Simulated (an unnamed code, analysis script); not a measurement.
# CrPdO2: E(q) by the generalised Bloch theorem

Spirals are solved in the crystal's own cell at each q. What do they say of the order in CrPdO2?

Main program and level: unnamed code; PBEsol, PAW set soft_1 (files made for PBE).

**1. The structure**

Symmetry: R-3m, No. 166, trigonal system. Conventional cell: a = 2.944 Å, b = 2.944 Å, c = 18.058 Å, α = 90.00°, β = 90.00°, γ = 120.00°. Nearest to Cr lie 6 O at 1.97 Å. Pd has 2 O at 2.01 Å nearest. Nearest to O lie 3 Cr at 1.97 Å and 1 Pd at 2.01 Å. Farther neighbours and most contacts between anions are not listed.

As a file:

```cif
data_structure
_symmetry_space_group_name_H-M 'P 1'
_symmetry_Int_Tables_number 1
_cell_length_a 6.2548
_cell_length_b 6.2548
_cell_length_c 6.2548
_cell_angle_alpha 27.224
_cell_angle_beta 27.224
_cell_angle_gamma 27.224
_cell_volume 45.18
loop_
_atom_site_label
_atom_site_type_symbol
_atom_site_fract_x
_atom_site_fract_y
_atom_site_fract_z
_atom_site_occupancy
Cr1 Cr 0.50000 0.50000 0.50000 1
Pd2 Pd 0.00000 0.00000 0.00000 1
O3 O 0.88867 0.88867 0.88867 1
O4 O 0.11133 0.11133 0.11133 1
```

The cell comes from the Materials Project, a database of computed structures, and the real compound, where it exists, may take another one.

**2. Starting state**

First a free collinear run, to see which state the typed moments lead to.

input.yaml

```yaml
crystal:
  lattice:
    - [1.4720562901, 0.8498920953, 6.0193976397]
    - [-1.4720562901, 0.8498920953, 6.0193976397]
    - [0.0, -1.6997841907, 6.0193976397]
  atoms:
    - { symbol: Cr, position: [0.5, 0.5, 0.5], spin: 3.0 }
    - { symbol: Pd, position: [0.0, 0.0, 0.0] }
    - { symbol: O, position: [0.88867409, 0.88867409, 0.88867409] }
    - { symbol: O, position: [0.11132591, 0.11132591, 0.11132591] }
magnetization:
  spin_polarized: true
kpoints:
  mp_grid: { grid: [10, 10, 10] }
hamiltonian:
  xc: pbesol
  pseudopotentials: { kind: paw, paw: { folder: soft_1 }, xc_functional: pbe }
scf:
  occupations: { method: fermi_dirac, width: 0.05 }
  max_iter: 120
  convergence: { dr2_threshold: 1.0e-08 }
  lower_state_search: "off"
output:
  write_density: true
  write_potential: true
  elf: true
  volumetric_format: npy
```

Started as:

```
> dft run input.yaml --threads 2 --pin off --max-ram 5632MiB --backend cpu --events-out ev --progress --plain --runs-dir out
```

Numbers of over 12 decimals in the logs are rounded to 6 here.

The log of the run:

```text
basis.fft_grid_basis auto: the FFT boxes are laid along the combinations [[1, -1, 0], [0, 1, 0], [0, -1, 1]] of the cell's own vectors, 2.944, 6.255 and 2.944 Å long. The dense box has 20×45×20 points. Along the cell's own vectors, as sized, it would have 45×45×45, 5.06 times as many. Of the 12 symmetry operations that the crystal satisfies within crystal.symmetry.tolerance (time reversal apart; of a slab, those that [...]
Engine: dft, x86_64-unknown-linux-gnu
Pseudopotentials: kind: paw
Pseudopotential: Cr, paw, valence charge 14, recommended cutoff 420 eV (normal), soft_1/Cr.paw
Pseudopotential: Pd, paw, valence charge 18, recommended cutoff 420 eV (normal), soft_1/Pd.paw
Pseudopotential: O, paw, valence charge 6, recommended cutoff 420 eV (normal), soft_1/O.paw
Functional definition: PBEsol
  exchange = pbesol_x
  correlation = pbesol_c
Crystal: 4 atoms, lattice volume = 45.185 Å³
Basis set: ecut = 420 eV, 885 PW (Γ), FFT grids on a1−a2, a2, −a2+a3
Bands: 29, of which v1, the nominal top of the filled ones, is band 22 counted from 1 (21 counted from 0)
Symmetry: 12 space group operations
Space group: R-3m (ITA 166), of the structure as read, at distance tolerance 3.6e-5 Å
Magnetic group: BNS 166.97 (UNI 1327), of the structure as read, at distance tolerance 3.6e-5 Å
k-points: 116 of 1000
Non-local potential: Cr, projectors of the file, l = 0: 3, l = 1: 2, l = 2: 3, l = 3: 1
Non-local potential: Pd, projectors of the file, l = 0: 2, l = 1: 2, l = 2: 2, l = 3: 1
Non-local potential: O, projectors of the file, l = 0: 2, l = 1: 2, l = 2: 1
PAW form: soft (Blöchl's): semilocal exchange-correlation on the pseudo side does not see the compensation charge
PAW frozen core: Cr, regenerated for the run's functional, and the local potential with it (the file was generated under x = pbe(κ = 0.804, μ = 0.219515), c = pbe(β = 0.066725))
PAW frozen core: Pd, regenerated for the run's functional, and the local potential with it (the file was generated under x = pbe(κ = 0.804, μ = 0.219515), c = pbe(β = 0.066725))
PAW frozen core: O, regenerated for the run's functional, and the local potential with it (the file was generated under x = pbe(κ = 0.804, μ = 0.219515), c = pbe(β = 0.066725))
PAW one-centre angular grid: Cr, 590 points (default); XC on 64 Gauss nodes
PAW one-centre angular grid: Pd, 590 points (default); XC on 64 Gauss nodes
PAW one-centre angular grid: O, 110 points (default); XC on 64 Gauss nodes
Initial density: superposition of atomic densities (chi_scale 0.1, normalization cell, long waves kept (reshape's long-wave potential 0.22 eV rms))
Starting moments: Σ|m| = 3 μB on 1 of 4 sites
Initial wavefunctions: pseudopotential atomic-orbital guess
Functional: x = pbesol(κ = 0.804, μ = 0.123457), c = pbesol(β = 0.046)
SCF iter   1: F=—  HF=-11378.717118 eV  |F-HF|=—  |Δ(HF+E_count)|=         —  Δρ=7.71e-2 (↑7.71e-2 ↓6.25e-2)  dr2=1.26e1  dr2_m=2.07e-1  M=2.653 μB ∫|m|=2.817 μB  β_m=0.30  ethr=3.10e-3  ⟨swp⟩=5.5  Hψ=24338  notcnv=0
preconditioner: auto → Kerker (q_TF=auto, 2.716 Å⁻¹)  [metal: Δε(μ)=0.012 eV  Ē_g=10.208 eV  σ=0.050 eV  W_gap=0.06  n_scr=16 (ndim 8)  ℏωp=29.2 eV  f_vac=0.000  D(μ)=2.23/eV (n_scr^D=22)]
spin=Collinear: Kerker preconditioning applied to the charge; magnetization (m = ρ↑ − ρ↓) channel mixes plain (no charge-response kernel on spin).
SCF iter   2: F=—  HF=-11377.942889 eV  |F-HF|=—  |Δ(HF+E_count)|=   7.74e-1  Δρ=3.83e-2 (↑3.52e-2 ↓3.83e-2)  dr2=1.18e0  dr2_m=1.16e-1  M=2.739 μB ∫|m|=2.841 μB  β_m=0.30  ethr=3.10e-3  ⟨swp⟩=2.0  Hψ=11594  notcnv=0  defer=175
SCF iter   3: F=—  HF=-11377.905965 eV  |F-HF|=—  |Δ(HF+E_count)|=   3.69e-2  Δρ=2.75e-2 (↑2.75e-2 ↓2.62e-2)  dr2=5.20e-1  dr2_m=1.16e-1  M=2.809 μB ∫|m|=2.963 μB  β_m=0.30  ethr=2.68e-3  ⟨swp⟩=2.0  Hψ=10012  notcnv=0  defer=306
SCF iter   4: F=—  HF=-11377.886757 eV  |F-HF|=—  |Δ(HF+E_count)|=   1.92e-2  Δρ=1.41e-2 (↑1.28e-2 ↓1.41e-2)  dr2=6.49e-2  dr2_m=4.62e-2  M=2.756 μB ∫|m|=2.903 μB  β_m=0.30  ethr=1.18e-3  ⟨swp⟩=2.2  Hψ=9670  notcnv=0  defer=310
Mixer restart at iter 4: flushing history
spin-set hold released at iteration 4 (the charge has settled, or the pull on large starting moments outlasts its swing): the magnetisation degrees of freedom join the quasi-Newton model from the next iteration; the mixer history was flushed
SCF iter   5: F=—  HF=-11377.906811 eV  |F-HF|=—  |Δ(HF+E_count)|=   2.01e-2  Δρ=1.10e-2 (↑1.10e-2 ↓1.02e-2)  dr2=3.42e-2  dr2_m=3.41e-2  M=2.785 μB ∫|m|=2.940 μB  β_m=0.65  ethr=1.48e-4  ⟨swp⟩=2.0  Hψ=9291  notcnv=0  defer=316
SCF iter   6: F=—  HF=-11377.931838 eV  |F-HF|=—  |Δ(HF+E_count)|=   2.50e-2  Δρ=4.89e-3 (↑4.24e-3 ↓4.89e-3)  dr2=2.65e-2  dr2_m=2.13e-3  M=2.774 μB ∫|m|=2.917 μB  β_m=0.73  ethr=7.78e-5  ⟨swp⟩=2.0  Hψ=11079  notcnv=0  defer=316
SCF iter   7: F=—  HF=-11377.934707 eV  |F-HF|=—  |Δ(HF+E_count)|=   2.87e-3  Δρ=3.36e-3 (↑3.36e-3 ↓2.11e-3)  dr2=1.40e-2  dr2_m=4.41e-4  M=2.801 μB ∫|m|=2.956 μB  β_m=0.57  ethr=6.02e-5  ⟨swp⟩=2.5  Hψ=11565  notcnv=0  defer=316
SCF iter   8: F=—  HF=-11377.933204 eV  |F-HF|=—  |Δ(HF+E_count)|=   1.50e-3  Δρ=8.92e-4 (↑8.92e-4 ↓6.47e-4)  dr2=1.68e-3  dr2_m=3.54e-5  M=2.797 μB ∫|m|=2.948 μB  β_m=0.77  ethr=3.18e-5  ⟨swp⟩=2.0  Hψ=8375  notcnv=0  defer=316
SCF iter   9: F=—  HF=-11377.933095 eV  |F-HF|=—  |Δ(HF+E_count)|=   1.09e-4  Δρ=1.32e-4 (↑1.32e-4 ↓1.17e-4)  dr2=6.73e-5  dr2_m=9.40e-7  M=2.794 μB ∫|m|=2.943 μB  β_m=0.80  ethr=3.81e-6  ⟨swp⟩=1.0  Hψ=6447  notcnv=0  defer=316
SCF iter  10: F=—  HF=-11377.933087 eV  |F-HF|=—  |Δ(HF+E_count)|=   7.82e-6  Δρ=7.21e-5 (↑7.21e-5 ↓3.70e-5)  dr2=4.36e-6  dr2_m=3.82e-7  M=2.794 μB ∫|m|=2.941 μB  β_m=0.90  ethr=1.53e-7  ⟨swp⟩=1.3  Hψ=6543  notcnv=0  defer=316
SCF iter  11: F=—  HF=-11377.933086 eV  |F-HF|=—  |Δ(HF+E_count)|=   5.06e-7  Δρ=1.77e-5 (↑1.77e-5 ↓1.47e-5)  dr2=6.06e-7  dr2_m=9.73e-9  M=2.794 μB ∫|m|=2.941 μB  β_m=0.95  ethr=9.90e-9  ⟨swp⟩=2.7  Hψ=9869  notcnv=0  defer=316
SCF iter  12: F=—  HF=-11377.933086 eV  |F-HF|=—  |Δ(HF+E_count)|=   1.90e-8  Δρ=1.24e-5 (↑1.24e-5 ↓4.32e-6)  dr2=1.92e-7  dr2_m=8.78e-9  M=2.794 μB ∫|m|=2.941 μB  β_m=0.87  ethr=1.38e-9  ⟨swp⟩=1.0  Hψ=6409  notcnv=0  defer=316
iter 13 met the thresholds in force, and the SCF goes on: an eigenvalue changes by 0.41 meV, over its tolerance of 0.16 meV (output.eigenvalues, Limitations)
SCF iter  13: F=-11377.933086 eV  HF=-11377.933086 eV  |F-HF|=5.77e-9  |Δ(HF+E_count)|=   1.36e-8  Δρ=1.94e-6 (↑1.94e-6 ↓8.99e-7)  dr2=6.65e-9  dr2_m=2.39e-10  M=2.794 μB ∫|m|=2.941 μB  β_m=0.90  ethr=2.27e-11  ⟨swp⟩=6.2  Hψ=18428  notcnv=0
SCF iter  14: F=-11377.933086 eV  HF=-11377.933086 eV  |F-HF|=1.64e-10  |Δ(HF+E_count)|=  6.55e-11  Δρ=2.35e-7 (↑2.35e-7 ↓1.70e-7)  dr2=2.14e-10  dr2_m=2.10e-12  M=2.794 μB ∫|m|=2.941 μB  ethr=1.51e-11  ⟨swp⟩=1.0  Hψ=14065  notcnv=0
SCF 1 converged in 14 iterations: F = -11377.933086 eV  dr2 = 2.14e-10
  greatest PAW one-centre occupation: 1.000 electrons in one spin orbital (limit 2), on the Cr atom at site 0 (counted from 0), in its partial waves of l = 0
SCF converged after 14 iterations
an eigenvalue changed by more than its tolerance at an iteration that met the thresholds in force, so the SCF went on 1 time: the last check found none over its tolerance
Magnetization: 2.7943 μB (23.3971 up, 20.6029 down)
Absolute magnetization: 2.9438 μB (∫|ρ↑−ρ↓|, with the PAW one-centre terms)
Spin contamination: 0.1294 ħ² per cell (⟨S²⟩ above its minimum at these occupations)
Per-site moments (μB) at R_I (Å): [(2.290137, 0.813365), (-0.019703, 0.829267), (0.00203043, 0.813365), (0.00203043, 0.813365)]
Free energy (F): -11377.933086 eV
Harris-Foulkes:  -11377.933086 eV  (|F-HF|=1.64e-10)
Internal energy: -11377.920771 eV  (E = F + TS)
E sigma→0 (E₀):  -11377.926929 eV
Entropy (-TS):   -0.012316 eV (-3.079 meV/atom)
Fermi energy:    13.519138 eV
--- Per-component energies (eV) ---
  E_band       = -436.762148
  E_kinetic    = 1081.597683
  E_local      = -4202.904479  (includes V_loc(G=0)·N_el)
  E_nonlocal   = 526.792322
  E_hartree    = 1720.125925
  E_xc         = -391.084942
  E_vxc        = -499.224913  (∫ρ·V_xc dr)
  E_paw        = -5251.154372  (= ΣΔE_a)
  E_vpaw       = -783.277251  (= ΣTr[D̂ρ^β])
  E_aug_tail   = 0.002765  (compensation charges beyond the density's cutoff)
  E_ewald      = -4861.828773
  E_core_change = 0.533101  (= ΣΔE_core)
  E_smearing   = -0.012316  (= −TS)
  E_closure    = 0.000000  (closes the sum)
  Σ components = -11377.933086   (vs F -11377.933086, Δ=0.00e0)
--- Band table (eV; the first three rows and the last of 232) ---
  k-point 0 ↑: bands = [... 18 lower, 11.2588, 11.9445, 11.9445, 12.4064, 12.4064, 12.8191, 16.2577, 16.4869, ... 3 higher]
  k-point 1 ↑: bands = [... 18 lower, 11.4255, 11.8393, 11.9542, 12.5025, 12.6412, 12.8577, 16.1966, 16.4198, ... 3 higher]
  k-point 2 ↑: bands = [... 18 lower, 11.6084, 11.8393, 11.9765, 12.6135, 13.0098, 13.0325, 15.7926, 16.2754, ... 3 higher]
  k-point 115 ↓: bands = [... 18 lower, 11.2395, 12.8118, 12.8118, 15.0954, 15.0954, 16.0194, 17.5053, 17.5983, ... 3 higher]
```

Wall time 16 s (2 threads of Intel Xeon at 2.70GHz, shared host); peak memory 0.5 GiB; 29 s of CPU time.

Spin moment in the atom's sphere by atom:

```csv
atom,spin moment in the atom's sphere (μB)
Cr1,2.29
Pd2,-0.02
O3,0.00
O4,0.00
```

Tables count atoms from 1; parts of the log count from 0.

The run ends ferromagnetic, with a net moment of 2.79 μB a cell. With one Cr atom carrying the moment, parallel order of its images is forced by the cell, not found.

Spin density in the ac plane of the conventional cell at fractional y = 0.000, with atoms of Cr and Pd and O within 0.2 Å of it.

Ten even steps from '_' (0.0 e/Å³) to '@' (2.7 e/Å³), each cell a mean:
```
____________________________
____________________________
____________________________
____________________________
____________________________
____________________________
____________________________
____________________________
____________________________
____________________________
____________________________
@@##==..______________::==%%
##++::..______________..--++
____________________________
____________________________
____________________________
____________________________
____________________________
____________________________
____________________________
____________________________
____________________________
____________________________
____________________________
```
Columns run along a (2.9 Å), rows up along c (18.1 Å), edges of the conventional cell, whose origin can differ from the input's. Atoms in or near the plane, at fractional coordinates: Cr at (0.00, 0.50), Pd at (0.00, 0.00), O at (0.00, 0.89), O at (0.00, 0.11).

Valence density in the ac plane of the conventional cell at fractional y = 0.000, with atoms of Cr and Pd and O within 0.2 Å of it. It is the smooth field of the valence electrons, not physical close to the nuclei.

Ten steps, logarithmic in the rise over the least value, from '_' (0 e/Å³) to '@' (14 e/Å³), each cell a mean:
```
%%%%##**--::......::==**%%%%
++====::....______..::--====
%%%%**++--::......::--++##%%
++++==--::::------::::--==++
____....::--------::::....__
______....::------::..______
________..............______
......::::--======--::......
____....::----==----::....__
________..............______
----::::::::----::::::::::--
@@@@%%++--::::::::::--**%%@@
@@%%##++--::::::::::--++##%%
........::::::::::::........
________..............______
......::::--======--::......
____....::----==----::....__
________............________
______..::::------::....____
........::::------::::......
****++==--::::::::::--==++**
%%##**==--....__..::--++**##
++====--....______..::--====
@@@@%%**==::......--++##%%@@
```
Columns run along a (2.9 Å), rows up along c (18.1 Å), edges of the conventional cell, whose origin can differ from the input's. Atoms in or near the plane, at fractional coordinates: Cr at (0.00, 0.50), Pd at (0.00, 0.00), O at (0.00, 0.89), O at (0.00, 0.11).

ELF in the ac plane of the conventional cell at fractional y = 0.000, with atoms of Cr and Pd and O within 0.2 Å of it. It is the smooth field of the valence electrons, not physical close to the nuclei.

Ten even steps from '_' (0.02) to '@' (0.78), each cell a mean:
```
----====--::....::::======--
****++==::..______..--==++**
**%%@@@@##--..__..==%%@@@@##
####**==::..::::::..--++**##
____....::::------::....____
______..--++**##**++--..____
______......::::::....______
....::::----======--::::::..
......::::----------::::....
______....::::::::::..______
::::..::--++######++--....::
@@%%**==::::::--::::::==##@@
%%##++--::--======::::--++##
........--++**##**++--......
______......::::::......____
....::::::--======--::::::..
......::::----------::::....
________..::::::::::..______
______..--++**##**++--..____
..........::::::::::........
##%%%%**--::..::..::==##%%%%
##%%@@@@**--..__..==##@@@@%%
======--::..______..::--====
----==++==::::::::--==++==--
```
Columns run along a (2.9 Å), rows up along c (18.1 Å), edges of the conventional cell, whose origin can differ from the input's. Atoms in or near the plane, at fractional coordinates: Cr at (0.00, 0.50), Pd at (0.00, 0.00), O at (0.00, 0.89), O at (0.00, 0.11).

**3. Denser mesh**

Levels at the Fermi energy are partly filled, so moments and energy differences can hang on the k-mesh, and the state is solved again on a denser one.

input.yaml, the sections that differ from step 2:

```yaml
crystal:
  lattice:
    - [1.4720562901, 0.8498920953, 6.0193976397]
    - [-1.4720562901, 0.8498920953, 6.0193976397]
    - [0.0, -1.6997841907, 6.0193976397]
  atoms:
    - { symbol: Cr, position: [0.5, 0.5, 0.5], spin: 2.29 }
    - { symbol: Pd, position: [0.0, 0.0, 0.0] }
    - { symbol: O, position: [0.88867409, 0.88867409, 0.88867409] }
    - { symbol: O, position: [0.11132591, 0.11132591, 0.11132591] }
kpoints:
  mp_grid: { grid: [15, 15, 15] }
basis:
  ecutwfc: 420.0
checkpoint:
  read: start
  write: ck
  compress: false
  write_wavefunctions: false
  write_every: 100000
# magnetization, hamiltonian, scf: as in step 2
# output: removed
```

Started as:

```
> dft run input.yaml --threads 4 --pin off --max-ram 11264MiB --backend cpu --events-out ev --progress --plain --runs-dir out
```

The log of the run:

```text
[...]
Absolute magnetization: 2.9358 μB (∫|ρ↑−ρ↓|, with the PAW one-centre terms)
[...]
Per-site moments (μB) at R_I (Å): [(2.292822, 0.813365), (0.00920169, 0.829267), (0.00357764, 0.813365), (0.00357764, 0.813365)]
Free energy (F): -11377.938983 eV
[...]
Internal energy: -11377.926709 eV  (E = F + TS)
E sigma→0 (E₀):  -11377.932846 eV
Entropy (-TS):   -0.012274 eV (-3.068 meV/atom)
Fermi energy:    13.513647 eV
[...]
[key lines of the parts left out:]
SCF converged after 9 iterations
Magnetization: 2.8423 μB (23.4211 up, 20.5789 down)
```

Elapsed: 16 s, on 4 threads; peak memory 0.81 GiB; 55 s of CPU time.

Spin moment in the atom's sphere by atom:

```
atom  spin moment in the atom's sphere (μB)
 Cr1                                   2.29
 Pd2                                   0.01
  O3                                   0.00
  O4                                   0.00
```

The run ends ferromagnetic, with a net moment of 2.84 μB a cell, against 2.79 μB on the first mesh.

Each spiral starts from these moments, tilted 90° from the rotation axis z (a flat spiral); sizes are free, while the program holds flat spirals in their plane. Spin–orbit coupling is switched off, so the energy does not depend on how the axis lies in the crystal. The folder named start holds the saved collinear state, from which each run begins.

The runs on spinors take the mesh 16×16×16.

(Part 1 of 2 ends here.)

[Logs and program files are shortened in this print: banners, set-up blocks, solver, clock and traceback lines can be left out without a mark of their own.]

[Logs are printed without paths, hosts, clocks, repeated set-up lines and the standing remarks that a program may print on its own settings, such as how far it seeks lower states.]

[Hosts, paths, dates, database ids (printed as entryN), source tags and the programs' standing remarks are cut or masked in the printed files.]
